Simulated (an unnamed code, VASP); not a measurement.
## InGaAg2Te2O2: VASP beside the unnamed code

Aim: how closely do two programs agree when they are given the same cell, functional and k mesh? The cell is invented: As first built, before any earlier steps moved the atoms (in the runner's words): O for Se in the InGaAg2Te2Se2 structure of space group C2. It may not be a known or stable phase. The structure shown is the end of the unnamed-code relaxation below.

Program: the unnamed code. Level of theory: plane waves, with VASP 6.6.1 beside it; single point at PBEsol. Results are calculated unless marked as measured.

## 1. The structure

The structure is monoclinic, space group C2 (No. 5). Conventional cell: a = 8.280 Å, b = 9.537 Å, c = 5.471 Å, α = 90.00°, β = 128.27°, γ = 90.00°. Nearest to In lie 2 O at 2.08 Å and 2 Te at 2.75 Å. Nearest to Ga lie 2 O at 1.85 Å and 2 Te at 2.59 Å. Nearest to Ag lie 2 O at 2.78 Å and 4 Te at 2.80 to 3.55 Å and 2 Ag at 2.86 Å and 2 In at 3.56 Å. Nearest to Ag lie 2 O at 2.50 Å and 2 Te at 2.81 Å. Te has 1 Ga at 2.59 Å and 1 In at 2.75 Å and 3 Ag at 2.80 to 3.55 Å nearest. Nearest to O lie 1 Ga at 1.85 Å and 1 In at 2.08 Å and 2 Ag at 2.50 to 2.78 Å. It derives from InGaAg2Te2Se2. As first built, before any earlier steps moved the atoms (in the runner's words): O for Se in the InGaAg2Te2Se2 structure of space group C2. Farther neighbours and most contacts between anions are not listed.

## 2. The unnamed code: relaxation, PBEsol

The unnamed code runs on its default PAW (the set named soft_2) files.

This run makes the geometry at which the two programs are then compared.

input.yaml reads:

```yaml
crystal:
  lattice:
    - [4.2393531864, -5.7495818122, 0.0]
    - [4.2393531864, 5.7495818122, 0.0]
    - [-4.2072642748, 0.0, 4.244188302]
  atoms:
    - { symbol: In, position: [0.509179, 0.490821, 0.5] }
    - { symbol: Ga, position: [0.740635, 0.259365, 0.0] }
    - { symbol: Ag, position: [0.2457365, 0.7542635, 0.0] }
    - { symbol: Ag, position: [0.004941, 0.995059, 0.5] }
    - { symbol: Te, position: [0.107317, 0.368881, 0.994746] }
    - { symbol: Te, position: [0.631119, 0.892683, 0.005254] }
    - { symbol: O, position: [0.861913, 0.600836, 0.468039] }
    - { symbol: O, position: [0.399164, 0.138087, 0.531961] }
kpoints:
  mp_grid: { grid: [4, 4, 6] }
scf:
  occupations: { method: gaussian, width: 0.03 }
hamiltonian:
  xc: pbesol
output:
  forces: true
  stress: true
relax:
  f_tol: 0.02
  max_steps: 60
  cell: {}
```

Started as:

```console
dft run input.yaml --threads 2 --pin off --max-ram 4096MiB --backend cpu --events-out ev --progress --plain --runs-dir out
```

Numbers of over 12 decimals in the logs are rounded to 6 here.

The log of the run:

```text
Engine: dft, aarch64-unknown-linux-gnu
Pseudopotentials: kind: paw
Pseudopotential: In, paw, valence charge 13, recommended cutoff 420 eV (normal), In.paw
Pseudopotential: Ga, paw, valence charge 13, recommended cutoff 420 eV (normal), Ga.paw
Pseudopotential: Ag, paw, valence charge 19, recommended cutoff 420 eV (normal), Ag.paw
Pseudopotential: Te, paw, valence charge 16, recommended cutoff 420 eV (normal), Te.paw
Pseudopotential: O, paw, valence charge 6, recommended cutoff 420 eV (normal), O.paw
Functional definition: PBEsol
  exchange = pbesol_x
  correlation = pbesol_c
Crystal: 8 atoms, lattice volume = 206.900 Å³
Basis set: ecut = 420 eV, 4037 PW (Γ), exchange–correlation on 96×96×80 points (8 copies of the dense FFT grid, shifted against one another)
Bands: 65, of which v1, the nominal top of the filled ones, is band 54 counted from 1 (53 counted from 0)
Symmetry: 2 space group operations
Space group: C2 (ITA 5), of the structure as read, at distance tolerance 5.9e-5 Å
k-points: 34 of 96 (time reversal used)
Non-local potential: In, projectors of the file, l = 0: 2, l = 1: 2, l = 2: 2, l = 3: 2
Non-local potential: Ga, projectors of the file, l = 0: 2, l = 1: 2, l = 2: 3, l = 3: 1
Non-local potential: Ag, projectors of the file, l = 0: 3, l = 1: 2, l = 2: 2, l = 3: 1
Non-local potential: Te, projectors of the file, l = 0: 2, l = 1: 2, l = 2: 2, l = 3: 2
Non-local potential: O, projectors of the file, l = 0: 2, l = 1: 2, l = 2: 1
PAW form: soft (Blöchl's): semilocal exchange-correlation on the pseudo side does not see the compensation charge
PAW frozen core: In, regenerated for the run's functional, and the local potential with it (the file was generated under x = pbe(κ = 0.804, μ = 0.219515), c = pbe(β = 0.066725))
PAW frozen core: Ga, regenerated for the run's functional, and the local potential with it (the file was generated under x = pbe(κ = 0.804, μ = 0.219515), c = pbe(β = 0.066725))
PAW frozen core: Ag, regenerated for the run's functional, and the local potential with it (the file was generated under x = pbe(κ = 0.804, μ = 0.219515), c = pbe(β = 0.066725))
PAW frozen core: Te, regenerated for the run's functional, and the local potential with it (the file was generated under x = pbe(κ = 0.804, μ = 0.219515), c = pbe(β = 0.066725))
PAW frozen core: O, regenerated for the run's functional, and the local potential with it (the file was generated under x = pbe(κ = 0.804, μ = 0.219515), c = pbe(β = 0.066725))
PAW one-centre angular grid: In, 590 points (default); XC on 64 Gauss nodes
PAW one-centre angular grid: Ga, 590 points (default); XC on 64 Gauss nodes
PAW one-centre angular grid: Ag, 590 points (default); XC on 64 Gauss nodes
PAW one-centre angular grid: Te, 590 points (default); XC on 64 Gauss nodes
PAW one-centre angular grid: O, 110 points (default); XC on 64 Gauss nodes
Initial density: superposition of atomic densities (neutral atoms: chi_scale 0, normalization atom), corrected by the library's trained network
Initial wavefunctions: pseudopotential atomic-orbital guess
Functional: x = pbesol(κ = 0.804, μ = 0.123457), c = pbesol(β = 0.046)
SCF iter   1: F=—  HF=-39233.402819 eV  |F-HF|=—  |Δ(HF+E_count)|=         —  Δρ=1.09e-2  dr2=2.61e-1  ethr=1.77e-3  ⟨swp⟩=6.0  Hψ=8316  notcnv=0  defer=4
preconditioner: auto → Resta (q_TF=auto, 2.448 Å⁻¹)  ε∞=4.7  [insulator: Δε(μ)=0.054 eV  Ē_g=11.410 eV  σ=0.030 eV  W_gap=0.79  n_scr=60 (ndim 8)  ℏωp=21.9 eV  f_vac=0.143  D(μ)=0.50/eV (n_scr^D=0)  ε∞_Penn≈4.7]
SCF iter   2: F=—  HF=-39233.385746 eV  |F-HF|=—  |Δ(HF+E_count)|=   1.71e-2  Δρ=8.73e-3  dr2=1.65e-1  ethr=2.42e-4  ⟨swp⟩=2.6  Hψ=4029  notcnv=0  defer=148
SCF iter   3: F=—  HF=-39233.361390 eV  |F-HF|=—  |Δ(HF+E_count)|=   2.44e-2  Δρ=1.29e-3  dr2=3.49e-3  ethr=1.53e-4  ⟨swp⟩=2.0  Hψ=3512  notcnv=0  defer=148
SCF iter   4: F=—  HF=-39233.361298 eV  |F-HF|=—  |Δ(HF+E_count)|=   9.12e-5  Δρ=4.36e-4  dr2=5.64e-4  ethr=3.24e-6  ⟨swp⟩=2.0  Hψ=3048  notcnv=0  defer=148
SCF iter   5: F=—  HF=-39233.361457 eV  |F-HF|=—  |Δ(HF+E_count)|=   1.58e-4  Δρ=1.29e-4  dr2=6.93e-5  ethr=5.22e-7  ⟨swp⟩=2.0  Hψ=2863  notcnv=0  defer=148
SCF iter   6: F=—  HF=-39233.361471 eV  |F-HF|=—  |Δ(HF+E_count)|=   1.38e-5  Δρ=5.81e-5  dr2=1.01e-5  ethr=6.42e-8  ⟨swp⟩=2.0  Hψ=3243  notcnv=0  defer=148
SCF iter   7: F=—  HF=-39233.361479 eV  |F-HF|=—  |Δ(HF+E_count)|=   7.97e-6  Δρ=3.40e-5  dr2=2.70e-6  ethr=9.35e-9  ⟨swp⟩=2.0  Hψ=3286  notcnv=0  defer=148
SCF iter   8: F=—  HF=-39233.361479 eV  |F-HF|=—  |Δ(HF+E_count)|=   2.06e-8  Δρ=1.06e-5  dr2=2.44e-7  ethr=2.50e-9  ⟨swp⟩=2.0  Hψ=3253  notcnv=0  defer=148
SCF iter   9: F=-39233.361479 eV  HF=-39233.361479 eV  |F-HF|=1.06e-8  |Δ(HF+E_count)|=   2.24e-7  Δρ=2.86e-6  dr2=2.06e-8  ethr=9.26e-11  ⟨swp⟩=4.5  Hψ=7279  notcnv=0
[...]
basis re-selected at this cell: Δ(F+E_penalty+E_count) = +5.461e-3 eV, ΔP = -0.050 GPa vs the last step (what re-selecting the basis moved, of the pressure what is left beyond the Pulay correction that the steps carried, after the strain that the cell walked since its last selection, with what the two solves' SCF thresholds leave and, on support functions, any second-order correction that the steps lacked; it is no measure of the basis error at this ecutwfc). The dense FFT grid was sized anew with the basis: this SCF ran on 45×45×40 points, the steps before it on 48×48×40, so part of this shift can come from that change (see relax.cell in the input reference). [rest of the remark cut]
Crystal: 8 atoms, lattice volume = 169.394 Å³
Basis set: ecut = 420 eV, 3303 PW (Γ), exchange–correlation on 90×90×80 points (8 copies of the dense FFT grid, shifted against one another)
iter 1 solved again at ethr=4.27e-7 eV; its pass at ethr=3.10e-3 eV (dr2=4.62e-4 eV) is discarded
SCF iter   1: F=—  HF=-39236.962630 eV  |F-HF|=—  |Δ(HF+E_count)|=         —  Δρ=6.78e-4  dr2=4.76e-4  ethr=4.27e-7  ⟨swp⟩=3.0  Hψ=10798  notcnv=0
preconditioner: auto → Resta (q_TF=auto, 2.531 Å⁻¹)  ε∞=4.9  [insulator: Δε(μ)=0.143 eV  Ē_g=12.187 eV  σ=0.030 eV  W_gap=0.64  n_scr=46 (ndim 8)  ℏωp=24.2 eV  f_vac=0.050  D(μ)=1.22/eV (n_scr^D=0)  ε∞_Penn≈4.9]
SCF iter   2: F=—  HF=-39236.962549 eV  |F-HF|=—  |Δ(HF+E_count)|=   8.13e-5  Δρ=3.57e-4  dr2=1.35e-4  ethr=4.27e-7  ⟨swp⟩=1.1  Hψ=2213  notcnv=0
SCF iter   3: F=—  HF=-39236.962543 eV  |F-HF|=—  |Δ(HF+E_count)|=   5.68e-6  Δρ=1.42e-4  dr2=3.38e-5  ethr=1.25e-7  ⟨swp⟩=2.2  Hψ=3432  notcnv=0
SCF iter   4: F=—  HF=-39236.962574 eV  |F-HF|=—  |Δ(HF+E_count)|=   3.10e-5  Δρ=4.88e-5  dr2=4.15e-6  ethr=3.13e-8  ⟨swp⟩=2.0  Hψ=3422  notcnv=0
SCF iter   5: F=—  HF=-39236.962574 eV  |F-HF|=—  |Δ(HF+E_count)|=   2.41e-7  Δρ=1.51e-5  dr2=5.81e-7  ethr=3.84e-9  ⟨swp⟩=2.0  Hψ=3435  notcnv=0
SCF iter   6: F=—  HF=-39236.962574 eV  |F-HF|=—  |Δ(HF+E_count)|=   2.03e-8  Δρ=6.32e-6  dr2=1.07e-7  ethr=5.38e-10  ⟨swp⟩=2.0  Hψ=3840  notcnv=0
SCF iter   7: F=-39236.962574 eV  HF=-39236.962574 eV  |F-HF|=1.43e-8  |Δ(HF+E_count)|=   1.90e-8  Δρ=3.52e-6  dr2=2.15e-8  ethr=7.08e-11  ⟨swp⟩=4.9  Hψ=7220  notcnv=0
SCF 13 converged in 7 iterations: F = -39236.962574 eV  dr2 = 2.15e-8
relax step  13: F+E_penalty+E_count = -39236.96257369 eV  Δ(F+E_penalty+E_count) = -1.841e-3 eV  max|allowed force component| = 1.249e-2 eV/Å  Δτ_max = 0.0183 Å  P = +0.054 GPa  Ω = 169.394 Å³  energy of the carried Pulay correction = +8.065e-4 eV  (7 SCF iters, dr2 threshold 7.65e-8 eV, accepted)
[...]
relax step  14: F+E_penalty+E_count = -39236.96248997 eV  Δ(F+E_penalty+E_count) = +8.373e-5 eV  max|allowed force component| = 6.020e-3 eV/Å  Δτ_max = 0.0052 Å  P = -0.016 GPa  Ω = 169.586 Å³  energy of the carried Pulay correction = +5.983e-4 eV  (6 SCF iters, dr2 threshold 2.14e-8 eV, accepted)
[...]
relax step  15: F+E_penalty+E_count = -39236.96203552 eV  Δ(F+E_penalty+E_count) = +4.545e-4 eV  max|allowed force component| = 6.093e-3 eV/Å  Δτ_max = 0.0000 Å  P = -0.019 GPa  Ω = 169.586 Å³  stress off target by 4.00e-2 GPa  SCF on the basis re-selected at this cell (its energy is not comparable with the rows above)  (6 SCF iters)
basis re-selected at this cell: Δ(F+E_penalty+E_count) = +4.545e-4 eV, ΔP = -0.004 GPa vs the last step (what re-selecting the basis moved, of the pressure what is left beyond the Pulay correction that the steps carried, after the strain that the cell walked since its last selection, with what the two solves' SCF thresholds leave and, on support functions, any second-order correction that the steps lacked; it is no m [...]
SCF converged after 6 iterations
Free energy (F): -39236.962036 eV
Harris-Foulkes:  -39236.962036 eV  (|F-HF|=2.18e-11)
Internal energy: -39236.961501 eV  (E = F + TS)
E sigma→0 (E₀):  -39236.961768 eV
Entropy (-TS):   -0.000535 eV (-0.067 meV/atom)
Fermi energy:    9.649014 eV
--- Per-component energies (eV) ---
  E_band       = -1285.918931
  E_kinetic    = 2123.855941
  E_local      = -12405.726131  (includes V_loc(G=0)·N_el)
  E_nonlocal   = 450.826868
  E_hartree    = 5972.688850
  E_xc         = -1037.138252
  E_vxc        = -1016.111858  (∫ρ·V_xc dr)
  E_paw        = -23186.608740  (= ΣΔE_a)
  E_vpaw       = -2384.146540  (= ΣTr[D̂ρ^β])
  E_aug_tail   = 0.004830  (compensation charges beyond the density's cutoff)
  E_ewald      = -11157.429431
  E_core_change = 2.564565  (= ΣΔE_core)
  E_smearing   = -0.000535  (= −TS)
  E_closure    = 0.000000  (closes the sum)
  Σ components = -39236.962036   (vs F -39236.962036, Δ=0.00e0)
--- Forces (eV/Å), atoms counted from 1 ---
  atom   1  In     0.00000000    -0.00223901     0.00000000
  atom   2  Ga     0.00000000     0.00490248     0.00000000
  atom   3  Ag     0.00000000     0.00034243     0.00000000
  atom   4  Ag     0.00000000     0.00112446     0.00000000
  atom   5  Te     0.00259829    -0.00140517    -0.00002166
  atom   6  Te    -0.00259829    -0.00140517     0.00002166
  atom   7  O     -0.00014991    -0.00066001    -0.00609291
  atom   8  O      0.00014991    -0.00066001     0.00609291
  max |Σ_I F_I| component: 2.30e-9 eV/Å
--- Stress (GPa, compression-positive) ---
       -0.005890       0.000000      -0.000872
        0.000000      -0.040024       0.000000
       -0.000872       0.000000      -0.011993
  P = ⅓ Tr σ = -0.0193 GPa (-0.193 kbar)
--- Relaxed structure (13 steps of the walk, 13 accepted, 2 SCFs on fresh bases) ---
  F+E_penalty+E_count = -39236.96203552 eV   max|allowed force component| = 6.093e-3 eV/Å   (the final SCF, on the basis selected at the relaxed cell)
  cell:  # Å, volume = 169.5855 Å³
    - [4.125070, -4.768693, 0.352086]
    - [4.125070, 4.768693, 0.352086]
    - [-3.741359, -4.45569008697861e-18, 3.991169]
  atoms:
    - { symbol: In, position: [0.521086, 0.478914, 0.5] }
    - { symbol: Ga, position: [0.719790, 0.280210, -4.163336342344337e-17] }
    - { symbol: Ag, position: [0.171221, 0.828779, -2.7755575615628914e-17] }
    - { symbol: Ag, position: [0.082146, 0.917854, 0.5] }
    - { symbol: Te, position: [0.111488, 0.363159, 0.952863] }
    - { symbol: Te, position: [0.636841, 0.888512, 0.047137] }
    - { symbol: O, position: [0.789643, 0.532210, 0.380110] }
    - { symbol: O, position: [0.467790, 0.210357, 0.619890] }
```

Elapsed: 5.4 min, on 2 threads of Arm Neoverse V1, shared host; peak memory 0.72 GiB.

(Part 1 of 2 ends here.)

[Lines on the potential files, build, host, timing and source positions are cut from VASP's logs without a mark.]

[Logs are printed without paths, hosts, clocks, repeated set-up lines and the standing remarks that a program may print on its own settings, such as how far it seeks lower states.]

[Hosts, paths, dates, database ids (printed as entryN), source tags and the programs' standing remarks are cut or masked in the printed files.]
